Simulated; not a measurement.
## InAg (Pm-3m): a soft mode frozen in

Aim: this structure of InAg (Pm-3m) is to be tested for unstable modes, and one is followed downhill.

Method: DFT PBEsol, scalar-relativistic, plane waves, PAW; PAW set soft_1.

### 1. The structure

Symmetry: Pm-3m, No. 221, cubic system. Conventional cell: a = 3.424 Å, b = 3.424 Å, c = 3.424 Å, α = 90.00°, β = 90.00°, γ = 90.00°. In has 8 Ag at 2.97 Å nearest. Nearest to Ag lie 8 In at 2.97 Å. Farther neighbours are not listed.

### 2. Phonons on a q mesh

The cell comes from relaxations at this level that are not shown. Stability and thermal properties need the whole zone. Linear response on a 4×4×4 q mesh gives force constants as far as a supercell of that size would.

input.yaml reads:

```yaml
crystal:
  lattice:
    - [3.4242816456, 0.0, 0.0]
    - [0.0, 3.4242816456, 0.0]
    - [0.0, 0.0, 3.4242816456]
  atoms:
    - { symbol: In, position: [0.5, 0.5, 0.5] }
    - { symbol: Ag, position: [0.0, 0.0, 0.0] }
kpoints:
  mp_grid: { grid: [12, 12, 12] }
hamiltonian:
  xc: pbesol
  pseudopotentials: { kind: paw, paw: { folder: soft_1 }, xc_functional: pbe }
scf:
  occupations: { method: methfessel_paxton, width: 0.2 }
output:
  eigenvalues: true
phonons:
  method: dfpt
  qmesh: [4, 4, 4]
  temperatures: { t_max: 1000, t_step: 50 }
  qpath:
    path:
      - [[0.0, 0.0, 0.0], [0.0, 0.5, 0.0], [0.5, 0.5, 0.0], [0.0, 0.0, 0.0], [0.5, 0.5, 0.5], [0.0, 0.5, 0.0]]
      - [[0.5, 0.5, 0.5], [0.5, 0.5, 0.0]]
    npoints: 10
```

Started as:

```
$ dft run input.yaml --threads 4 --pin off --max-ram 10240MiB --backend cpu --events-out ev --progress --plain --runs-dir out
```

Numbers of over 12 decimals in the logs are rounded to 6 here.

Log:

```text
Engine: dft, aarch64-unknown-linux-gnu
Pseudopotentials: kind: paw
Pseudopotential: In, paw, valence charge 13, recommended cutoff 420 eV (normal), soft_1/In.paw
Pseudopotential: Ag, paw, valence charge 19, recommended cutoff 420 eV (normal), soft_1/Ag.paw
Functional definition: PBEsol
  exchange = pbesol_x
  correlation = pbesol_c
Crystal: 2 atoms, lattice volume = 40.152 Å³
Basis set: ecut = 420 eV, 751 PW (Γ), exchange–correlation on 48×48×48 points (8 copies of the dense FFT grid, shifted against one another)
Bands: 20, of which v1, the nominal top of the filled ones, is band 16 counted from 1 (15 counted from 0)
Symmetry: 48 space group operations
k-points: 84 of 1728
Non-local potential: In, projectors of the file, l = 0: 2, l = 1: 2, l = 2: 2, l = 3: 1
Non-local potential: Ag, projectors of the file, l = 0: 3, l = 1: 2, l = 2: 2, l = 3: 1
PAW form: soft (Blöchl's): semilocal exchange-correlation on the pseudo side does not see the compensation charge
PAW frozen core: In, regenerated for the run's functional, and the local potential with it (the file was generated under x = pbe(κ = 0.804, μ = 0.219515), c = pbe(β = 0.066725))
PAW frozen core: Ag, regenerated for the run's functional, and the local potential with it (the file was generated under x = pbe(κ = 0.804, μ = 0.219515), c = pbe(β = 0.066725))
PAW one-centre angular grid: In, 590 points (default); XC on 64 Gauss nodes
PAW one-centre angular grid: Ag, 590 points (default); XC on 64 Gauss nodes
Initial density: superposition of atomic densities (chi_scale 0.1, normalization cell, long waves kept (reshape's long-wave potential 0.00 eV rms))
Initial wavefunctions: pseudopotential atomic-orbital guess
Functional: x = pbesol(κ = 0.804, μ = 0.123457), c = pbesol(β = 0.046)
SCF iter   1: F=—  HF=-13048.487160 eV  |F-HF|=—  |Δ(HF+E_count)|=         —  Δρ=8.12e-2  dr2=3.32e0  ethr=3.10e-3  ⟨swp⟩=5.0  Hψ=6921  notcnv=0
preconditioner: auto → Kerker (q_TF=auto, 2.627 Å⁻¹)  [metal: Δε(μ)=0.012 eV  Ē_g=13.422 eV  σ=0.200 eV  W_gap=0.05  n_scr=18 (ndim 8)  ℏωp=28.7 eV  f_vac=0.000  D(μ)=0.82/eV (n_scr^D=6)]
SCF iter   2: F=—  HF=-13047.761769 eV  |F-HF|=—  |Δ(HF+E_count)|=   7.25e-1  S|Δr|=    0.00e0  Δρ=2.03e-2  dr2=1.70e-1  ethr=3.10e-3  ⟨swp⟩=2.0  Hψ=3823  notcnv=0  defer=6
SCF iter   3: F=—  HF=-13047.718738 eV  |F-HF|=—  |Δ(HF+E_count)|=   4.30e-2  S|Δr|=    0.00e0  Δρ=1.10e-2  dr2=4.40e-2  ethr=5.33e-4  ⟨swp⟩=1.0  Hψ=2280  notcnv=0  defer=6
SCF iter   4: F=—  HF=-13047.711029 eV  |F-HF|=—  |Δ(HF+E_count)|=   7.71e-3  S|Δr|=    0.00e0  Δρ=2.47e-3  dr2=1.40e-3  ethr=1.38e-4  ⟨swp⟩=2.4  Hψ=2627  notcnv=0  defer=6
SCF iter   5: F=—  HF=-13047.711089 eV  |F-HF|=—  |Δ(HF+E_count)|=   5.97e-5  S|Δr|=    0.00e0  Δρ=4.00e-4  dr2=3.66e-5  ethr=4.37e-6  ⟨swp⟩=2.2  Hψ=3444  notcnv=0  defer=6
SCF iter   6: F=—  HF=-13047.711097 eV  |F-HF|=—  |Δ(HF+E_count)|=   7.91e-6  S|Δr|=    0.00e0  Δρ=1.44e-4  dr2=6.86e-6  ethr=1.14e-7  ⟨swp⟩=2.1  Hψ=2453  notcnv=0  defer=6
SCF iter   7: F=—  HF=-13047.711102 eV  |F-HF|=—  |Δ(HF+E_count)|=   5.56e-6  S|Δr|=    0.00e0  Δρ=2.31e-5  dr2=2.07e-7  ethr=2.14e-8  ⟨swp⟩=2.1  Hψ=2681  notcnv=0  defer=6
SCF iter   8: F=—  HF=-13047.711095 eV  |F-HF|=—  |Δ(HF+E_count)|=   6.73e-6  S|Δr|=    0.00e0  Δρ=4.37e-6  dr2=6.68e-9  ethr=6.46e-10  ⟨swp⟩=2.1  Hψ=2068  notcnv=0  defer=6
SCF iter   9: F=—  HF=-13047.711095 eV  |F-HF|=—  |Δ(HF+E_count)|=  2.55e-11  S|Δr|=    0.00e0  Δρ=5.24e-7  dr2=1.85e-10  ethr=2.09e-11  ⟨swp⟩=2.0  Hψ=2187  notcnv=0  defer=6
SCF iter  10: F=-13047.711095 eV  HF=-13047.711095 eV  |F-HF|=3.64e-12  |Δ(HF+E_count)|=  4.00e-11  S|Δr|=    0.00e0  Δρ=1.27e-7  dr2=9.46e-12  ethr=1.00e-12  ⟨swp⟩=6.0  Hψ=7283  notcnv=0
SCF 1 converged in 10 iterations: F = -13047.711095 eV  dr2 = 9.46e-12
  greatest PAW one-centre occupation: 1.001 electrons in one spin orbital (limit 2), on the Ag atom at site 1 (counted from 0), in its partial waves of l = 0
Initial density: read from a saved state, or passed on in memory by an earlier SCF of this step, an earlier step, the calling program or the single point that the run made first
iter 1 solved again at ethr=3.46e-9 eV; its pass at ethr=3.10e-3 eV (dr2=1.11e-6 eV) is discarded
SCF iter   1: F=—  HF=-13047.711096 eV  |F-HF|=—  |Δ(HF+E_count)|=         —  Δρ=1.64e-7  dr2=9.29e-12  ethr=3.46e-9  ⟨swp⟩=4.1  Hψ=12377  notcnv=0
eigensolver tolerance schedule: the retry pair's looser diagonalisation over-reported the residual by 119182.81 of it (diagonalisation noise at 0.15 of the residual, at the tolerance the schedule requests for it); recorded, not acted on — ethr = c·dr2/N_el stays at c = 1.0e-1
preconditioner: auto → Kerker (q_TF=auto, 2.627 Å⁻¹)  [metal: Δε(μ)=0.015 eV  Ē_g=13.917 eV  σ=0.200 eV  W_gap=0.06  n_scr=18 (ndim 8)  ℏωp=28.7 eV  f_vac=0.000  D(μ)=0.72/eV (n_scr^D=0)]
SCF iter   2: F=-13047.711095 eV  HF=-13047.711095 eV  |F-HF|=5.46e-12  |Δ(HF+E_count)|=   4.35e-7  S|Δr|=    0.00e0  Δρ=1.18e-7  dr2=7.55e-12  ethr=1.00e-12  ⟨swp⟩=5.9  Hψ=6584  notcnv=0
SCF 2 converged in 2 iterations: F = -13047.711095 eV  dr2 = 7.55e-12
phonons: the bands overlap, so this run is a metal and interpolates without the dipole-dipole term. If the crystal is really an insulator or semiconductor, its LO-TO splitting is missing
NSCF: frozen V_eff on 84 k-points
NSCF: frozen V_eff on 196 k-points
DFPT response loops at q = (0, 0, 0) (fractional): preconditioner auto → Kerker (q_TF=auto, 2.627 Å⁻¹) (partly filled bands, converged f_vac=0.000); β = 1.00, the filter's whole step (`scf.mixing.beta` (0.50) is not read by the response loops under this deck's `scf.mixing.preconditioner`; to damp them name `kerker` or `kerker_dos`, under which they read `scf.mixing.beta`, and type it under 1.00, their step now; both keys bind the ground state too); Broyden in place of MSR1
NSCF: frozen V_eff on 1176 k-points
DFPT response loops at q = (0, 0, 0.25) (fractional): mixed as the last ones told, above
NSCF: frozen V_eff on 686 k-points
DFPT response loops at q = (0, 0, -0.5) (fractional): mixed as the last ones told, above
NSCF: frozen V_eff on 2016 k-points
DFPT response loops at q = (0, 0.25, 0.25) (fractional): mixed as the last ones told, above
NSCF: frozen V_eff on 1176 k-points
DFPT response loops at q = (0, 0.25, -0.5) (fractional): mixed as the last ones told, above
NSCF: frozen V_eff on 686 k-points
DFPT response loops at q = (0, -0.5, -0.5) (fractional): mixed as the last ones told, above
NSCF: frozen V_eff on 1872 k-points
DFPT response loops at q = (0.25, 0.25, 0.25) (fractional): mixed as the last ones told, above
NSCF: frozen V_eff on 2016 k-points
DFPT response loops at q = (0.25, 0.25, -0.5) (fractional): mixed as the last ones told, above
NSCF: frozen V_eff on 1176 k-points
DFPT response loops at q = (0.25, -0.5, -0.5) (fractional): mixed as the last ones told, above
NSCF: frozen V_eff on 392 k-points
DFPT response loops at q = (-0.5, -0.5, -0.5) (fractional): mixed as the last ones told, above
SCF converged after 10 iterations
Stability not checked: this state was not tested for a lower state beside it, because cold or Methfessel-Paxton smearing, or corrected tetrahedra, fill the levels in a way that the test cannot read (fill_not_monotonic; see scf.lower_state_search)
Free energy (F): -13047.711095 eV
Harris-Foulkes:  -13047.711095 eV  (|F-HF|=3.64e-12)
Internal energy: -13047.710535 eV  (E = F + TS)
E sigma→0 (E₀):  -13047.710955 eV
Entropy (-TS):   -0.000560 eV (-0.280 meV/atom)
Fermi energy:    14.507832 eV
--- Per-component energies (eV) ---
  E_band       = -272.808673
  E_kinetic    = 686.081380
  E_local      = -3299.535649  (includes V_loc(G=0)·N_el)
  E_nonlocal   = 362.735573
  E_hartree    = 1522.162171
  E_xc         = -300.587358
  E_vxc        = -291.517599  (∫ρ·V_xc dr)
  E_paw        = -8024.385413  (= ΣΔE_a)
  E_vpaw       = -774.897229  (= ΣTr[D̂ρ^β])
  E_aug_tail   = 0.000526  (compensation charges beyond the density's cutoff)
  E_ewald      = -3994.740408
  E_core_change = 0.558644  (= ΣΔE_core)
  E_smearing   = -0.000560  (= −TS)
  E_closure    = -0.000000  (closes the sum)
  Σ components = -13047.711095   (vs F -13047.711095, Δ=0.00e0)
--- Band table (eV; the first three rows and the last of 84) ---
  k-point 0: bands = [... 12 lower, 9.7781, 9.7781, 9.7781, 17.6137, 17.6137, 17.6137, 20.9086, 22.9390]
  k-point 1: bands = [... 12 lower, 9.7383, 9.7383, 9.7757, 16.7344, 17.7762, 17.7762, 21.3347, 22.9563]
  k-point 2: bands = [... 12 lower, 9.6336, 9.6336, 9.7689, 15.1373, 18.2478, 18.2478, 21.7078, 23.0081]
  k-point 83: bands = [... 12 lower, 10.1511, 10.1511, 13.3587, 16.8134, 16.8134, 16.8134, 16.9907, 16.9907]
--- Phonons (Γ-DFPT): 2 representative perturbations + reference (Σ response iterations 6) ---
  ASR residual: 1.814e-5 → 0.000e0 eV/Å²; symmetrization residual: 7.381e-6 eV/Å²
  ASR residual per site (eV/Å²): 1.26e-5 1.81e-5
  Γ frequencies (cm⁻¹): 0.00 0.00 0.00 105.24 105.24 105.24
--- Phonons (arbitrary-q DFPT): 10 irreducible q on the 4×4×4 mesh ---
  q = [0.0000, 0.0000, 0.0000] (star 1, of the zone-centre solve; hermiticity 6.52e-6, symmetrization 1.57e-11): -0.00 0.00 0.00 105.24 105.24 105.24
  q = [0.0000, 0.0000, 0.2500] (star 6, 4 solved perturbations in 1848 linear systems a pass and spin channel, the states on 588 of 1728 k-point pairs; hermiticity 1.67e-5, symmetrization 8.76e-12): 32.50 32.50 54.86 95.18 95.18 110.65
  q = [0.0000, 0.0000, -0.5000] (star 3, 4 solved perturbations in 1078 linear systems a pass and spin channel, the states on 343 of 1728 k-point pairs; hermiticity 1.80e-9, symmetrization 1.27e-8): 62.58 62.58 73.20 73.20 76.27 113.37
  q = [0.0000, 0.2500, 0.2500] (star 12, 4 solved perturbations in 3108 linear systems a pass and spin channel, the states on 1008 of 1728 k-point pairs; hermiticity 9.38e-6, symmetrization 2.07e-13): -27.06 47.55 67.64 88.47 101.60 121.66
  q = [0.0000, 0.2500, -0.5000] (star 12, 6 solved perturbations on 588 of 1728 k-point pairs; hermiticity 9.22e-6, symmetrization 6.56e-8): 22.27 44.02 71.52 74.35 119.08 130.04
  q = [0.0000, -0.5000, -0.5000] (star 3, 4 solved perturbations in 1078 linear systems a pass and spin channel, the states on 343 of 1728 k-point pairs; hermiticity 1.12e-5, symmetrization 2.62e-11): -47.05 -47.05 71.89 71.90 136.83 136.83
  q = [0.2500, 0.2500, 0.2500] (star 8, 2 solved perturbations on 936 of 1728 k-point pairs; hermiticity 4.25e-6, symmetrization 1.20e-11): 26.61 26.61 54.53 112.11 112.11 115.93
  q = [0.2500, 0.2500, -0.5000] (star 12, 4 solved perturbations in 3108 linear systems a pass and spin channel, the states on 1008 of 1728 k-point pairs; hermiticity 1.19e-5, symmetrization 1.21e-8): -14.68 39.10 64.49 90.44 119.96 124.74
  q = [0.2500, -0.5000, -0.5000] (star 6, 4 solved perturbations in 1848 linear systems a pass and spin channel, the states on 588 of 1728 k-point pairs; hermiticity 1.02e-5, symmetrization 3.81e-9): 9.60 9.60 70.89 91.09 125.94 125.94
  q = [-0.5000, -0.5000, -0.5000] (star 1, 2 solved perturbations on 196 of 1728 k-point pairs; hermiticity 9.52e-10, symmetrization 4.76e-10): 66.48 66.48 66.48 98.80 98.80 98.80
  sum rule: each row above includes the acoustic sum rule's correction from the zone centre's row sums; it moved no ω² by more than (0.21 cm⁻¹)²
  mesh force constants: q→R imaginary residual 4.24e-18; ASR residual 1.814e-5 → 0.000e0 eV/Å²; symmetrization residual 1.332e-15 eV/Å²
  interpolated dispersion: 62 rows × 6 modes
  density of states and harmonic sums: on the 20×20×20 q-mesh, interpolated from the force constants of a 4×4×4 supercell (no non-analytic term)
  largest difference from the sums on the solved wave vectors: F 3.30e-2 eV, S 4.26e-5 and C_V 9.56e-6 eV/K
  zero-point energy: 0.027064 eV/cell   skipped modes (ω ≤ 0): 178, of them read as no rigid motion or as one in doubt: 175 (6.263e-1 modes/cell left out, lowest -47.05 cm⁻¹)   left out of the sums: 1.04e-1 of the cell's modes: C_V's classical limit lies that fraction below 3 k_B per atom; for a crystal, a wire or a layer, F and S can be off by more, and a phonons.interpolated_qmesh denser along its periods is the remedy for the sampling
```

Wall time 4.8 min (4 threads of Arm Neoverse V1, shared host); peak memory 2.1 GiB.

This step gave:

```yaml
volume_per_atom: 20.08 Å³
gap_on_the_k_mesh: 0 eV
sum_rule_residual_before_enforcement: 1.81e-5 eV/Å²
lowest_frequency_on_the_path: -47.05 cm⁻¹
point_group: m-3m
highest_frequency_on_the_path_or_at_a_solved_wavevector: 136.8 cm⁻¹
highest_optical_mode_at_the_zone_centre_no_lo_to_term: 105.2 cm⁻¹
lowest_optical_zone_centre_mode: 105.2 cm⁻¹
lowest_mode_on_the_q_mesh_acoustic_modes_at_gamma_apart: -47.05 cm⁻¹
```

Frequencies (cm⁻¹) solved at each irreducible wavevector; negative means imaginary. Frequencies by wavevector, by row:

| q in reciprocal lattice units | star | mode 1 | mode 2 | mode 3 | mode 4 | mode 5 | mode 6 |
| --- | --- | --- | --- | --- | --- | --- | --- |
| 0 0 0 | 1 | 0 | 0 | 0 | 105.2 | 105.2 | 105.2 |
| 0 0 0.25 | 6 | 32.5 | 32.5 | 54.9 | 95.2 | 95.2 | 110.7 |
| 0 0 -0.5 | 3 | 62.6 | 62.6 | 73.2 | 73.2 | 76.3 | 113.4 |
| 0 0.25 0.25 | 12 | -27.1 | 47.5 | 67.6 | 88.5 | 101.6 | 121.7 |
| 0 0.25 -0.5 | 12 | 22.3 | 44 | 71.5 | 74.3 | 119.1 | 130 |
| 0 -0.5 -0.5 | 3 | -47 | -47 | 71.9 | 71.9 | 136.8 | 136.8 |
| 0.25 0.25 0.25 | 8 | 26.6 | 26.6 | 54.5 | 112.1 | 112.1 | 115.9 |
| 0.25 0.25 -0.5 | 12 | -14.7 | 39.1 | 64.5 | 90.4 | 120 | 124.7 |
| 0.25 -0.5 -0.5 | 6 | 9.6 | 9.6 | 70.9 | 91.1 | 125.9 | 125.9 |
| -0.5 -0.5 -0.5 | 1 | 66.5 | 66.5 | 66.5 | 98.8 | 98.8 | 98.8 |

Interpolated from a 4×4×4 q mesh. The phonon branches at the labelled points (cm⁻¹):

| point | branch 1 | branch 2 | branch 3 | branch 4 | branch 5 | branch 6 |
| --- | --- | --- | --- | --- | --- | --- |
| Γ | 0 | 0 | 0 | 105 | 105 | 105 |
| halfway | 32 | 32 | 55 | 95 | 95 | 111 |
| X | 63 | 63 | 73 | 73 | 76 | 113 |
| halfway | 22 | 44 | 72 | 74 | 119 | 130 |
| M | -47 | -47 | 72 | 72 | 137 | 137 |
| halfway | -27 | 48 | 68 | 88 | 102 | 122 |
| Γ | 0 | 0 | 0 | 105 | 105 | 105 |
| halfway | 27 | 27 | 54 | 112 | 112 | 116 |
| R | 66 | 66 | 66 | 99 | 99 | 99 |
| halfway | -15 | 39 | 64 | 90 | 120 | 125 |
| X | 63 | 63 | 73 | 73 | 76 | 113 |
| jump to R | 66 | 66 | 66 | 99 | 99 | 99 |
| halfway | 10 | 10 | 71 | 91 | 126 | 126 |
| M | -47 | -47 | 72 | 72 | 137 | 137 |

The phonon branches as a text plot (rows in cm⁻¹):

```
    133 |           *******                                   ***
    125 |         ***     ****           ***       ****      *
    118 |        *            *         *   *     **** **  **
    110 |  ******  *       **  **   ******** *   *    *  *
    102 |***      *          *  ****   *    *****      *  *
     95 |   **                **    ***          ***       ***
     87 |     *  *         ***                      **  *
     79 |      **        **                           ** *    **
     72 |      ***********    *      **                 ** ******
     64 |    ** ***       *  *         *     **************
     56 |   *  *  **       **  *        *   **        **
     49 |     *   *          *      *      *     *   * *
     41 |  * *            *     *        ** *     * *      *
     33 |   *      **         *          ***      **  *     *
     26 | *                    *   *    *
     18 |  *                    **     *
     10 |**                      *                 * *       *
      3 |*                        **
     -5 |                        *  ***
    -13 |            *   *      *                   *
    -20 |           *          *
    -28 |                  ****
    -36 |            **  **                                   *
    -43 |             ***                                      **
         Γ      X      M          Γ            R        X|R     M
```

Symmetry leaves 10 wavevectors to solve. The lowest mode among them, the acoustic zeros apart, lies at q = (0, -0.5, -0.5) and is imaginary, 47.0i cm⁻¹, so the energy falls along it.

### 3. The mode frozen in, largest atomic shift 0 Å

The mode followed lies at q = (0, -0.5, -0.5) with frequency 47.1i cm⁻¹ and is 2-fold degenerate, the softest among the wavevectors solved. At small amplitude the distorted cell has space group no. 10 by a symmetry search on the positions. The undistorted cell that holds it gives the zero of energy on the same k mesh.

System of this step: InAg. The structure is cubic, space group Pm-3m (No. 221). Conventional cell: a = 3.424 Å, b = 3.424 Å, c = 3.424 Å, α = 90.00°, β = 90.00°, γ = 90.00°. Nearest to In lie 8 Ag at 2.97 Å. Nearest to Ag lie 8 In at 2.97 Å. Farther neighbours are not listed.

input.yaml, the sections that differ from step 2:

```yaml
crystal:
  lattice:
    - [-3.4242816456, 0.0, 0.0]
    - [0.0, -3.4242816456, -3.4242816456]
    - [0.0, -3.4242816456, 3.4242816456]
  atoms:
    - { symbol: In, position: [0.5, 0.0, 0.5] }
    - { symbol: In, position: [0.5, 0.5, 0.0] }
    - { symbol: Ag, position: [1.0, 0.5, 0.5] }
    - { symbol: Ag, position: [1.0, 0.0, 0.0] }
kpoints:
  mp_grid: { grid: [12, 10, 10] }
output:
  forces: true
  stress: true
  eigenvalues: true
# hamiltonian, scf: as in step 2
# phonons: removed
```

Log:

```text
[...]
Crystal: 4 atoms, lattice volume = 80.304 Å³
Basis set: ecut = 420 eV, 1535 PW (Γ), exchange–correlation on 48×72×72 points (8 copies of the dense FFT grid, shifted against one another)
Bands: 39, of which v1, the nominal top of the filled ones, is band 32 counted from 1 (31 counted from 0)
Symmetry: 32 space group operations
[...]
k-points: 147 of 1200
[...]
k-point 0: bands = [... 28 lower, 10.1314, 11.8027, 11.8027, 13.3841, 14.7919, 17.6126, 17.6126, 17.6130, ... 3 higher]
  k-point 1: bands = [... 28 lower, 10.0413, 11.2144, 11.9641, 13.7317, 15.2343, 17.2514, 17.3673, 17.7301, ... 3 higher]
  k-point 2: bands = [... 28 lower, 9.8407, 10.3432, 12.3765, 14.0116, 16.4703, 16.5362, 16.7577, 18.0693, ... 3 higher]
  k-point 146: bands = [... 28 lower, 11.8015, 11.8015, 11.8050, 11.8050, 13.3834, 13.3834, 14.7926, 14.7926, ... 3 higher]
[key lines of the parts left out:]
SCF converged after 8 iterations
Free energy (F): -26095.416611 eV
Fermi energy:    14.495165 eV
P = ⅓ Tr σ = -0.1131 GPa (-1.131 kbar)
```

Run time: 6 s. Hardware: 4 threads; peak memory 0.59 GiB; 23 s of CPU time.

Numbers from this step:

| Property | Result |
| --- | --- |
| pressure | -0.1131 GPa |
| energy from the undistorted cell | 0 meV/atom |

The run ends at a pressure of -0.11 GPa.

### 4. The mode frozen in, largest atomic shift 0.32 Å

The atoms are moved along the unstable eigenvector, the largest shift by 0.32 Å, with the cell fixed.

input.yaml, the sections that differ from step 3:

```yaml
crystal:
  lattice:
    - [-3.4242816456, 0.0, 0.0]
    - [0.0, -3.4242816456, -3.4242816456]
    - [0.0, -3.4242816456, 3.4242816456]
  atoms:
    - { symbol: In, position: [0.5, 0.0443089146, 0.4851172292] }
    - { symbol: In, position: [0.5, 0.4556910854, 0.0148827708] }
    - { symbol: Ag, position: [1.0, 0.5626401918, 0.5210400012] }
    - { symbol: Ag, position: [1.0, -0.0626401918, -0.0210400012] }
# kpoints, hamiltonian, scf, output: as in step 3
```

Log:

```text
[...]
Crystal: 4 atoms, lattice volume = 80.304 Å³
Basis set: ecut = 420 eV, 1535 PW (Γ), exchange–correlation on 48×72×72 points (8 copies of the dense FFT grid, shifted against one another)
Bands: 39, of which v1, the nominal top of the filled ones, is band 32 counted from 1 (31 counted from 0)
Symmetry: 4 space group operations
[...]
k-points: 364 of 1200
[...]
k-point 0: bands = [... 28 lower, 10.0440, 11.7047, 12.1945, 13.1705, 14.5025, 17.6000, 18.0758, 18.4578, ... 3 higher]
  k-point 1: bands = [... 28 lower, 10.0655, 11.1821, 12.1980, 13.4565, 15.0062, 17.7096, 17.7155, 18.0459, ... 3 higher]
  k-point 2: bands = [... 28 lower, 10.0376, 10.3770, 12.4189, 13.6551, 16.1833, 16.9553, 17.4203, 18.0507, ... 3 higher]
  k-point 363: bands = [... 28 lower, 11.6393, 11.8873, 11.9162, 12.0588, 13.2257, 13.3909, 14.7215, 14.7609, ... 3 higher]
[key lines of the parts left out:]
SCF converged after 8 iterations
Free energy (F): -26095.473855 eV
Fermi energy:    14.426122 eV
P = ⅓ Tr σ = 0.0398 GPa (0.398 kbar)
```

Wall time 15 s (4 threads); peak memory 0.95 GiB; 58 s of CPU time.

This step gave:

```yaml
pressure: 0.03979 GPa
energy_from_the_undistorted_cell: -14.24 meV/atom
```

The energy, extrapolated to zero smearing, is -14.24 meV/atom against the undistorted cell.

The run ends at a pressure of 0.04 GPa, with forces up to 0.12 eV/Å.

(Continued in part 2 of 3.)

[Logs are printed without paths, hosts, clocks, repeated set-up lines and the standing remarks that a program may print on its own settings, such as how far it seeks lower states.]

[Hosts, paths, dates, database ids (printed as entryN), source tags and the programs' standing remarks are cut or masked in the printed files.]
